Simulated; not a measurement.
Slip on prismatic {10-10} along <0001> across wurtzite crystals. Tilted periodic cells with one fault, atoms relaxed along the normal alone, height of the stack held; peaks read from 12 or 18 points a line.

Candidates: ZnS (wurtzite, the less common polytype), cut in the gap of 2.22 Å; SiC (wurtzite, 2H), cut in the gap of 1.79 Å; ZnO (wurtzite), cut in the gap of 1.89 Å; AlN (wurtzite), cut in the gap of 1.81 Å. Spin-orbit coupling is left out.

**Question.** Rank these by highest fault energy (lowest first), as PBE gives it.

**Answer.** ZnS (wurtzite, the less common polytype), cut in the gap of 2.22 Å (1.7 J/m²), ZnO (wurtzite), cut in the gap of 1.89 Å (2.6 J/m²), SiC (wurtzite, 2H), cut in the gap of 1.79 Å (4.3 J/m²), AlN (wurtzite), cut in the gap of 1.81 Å (6.4 J/m²)
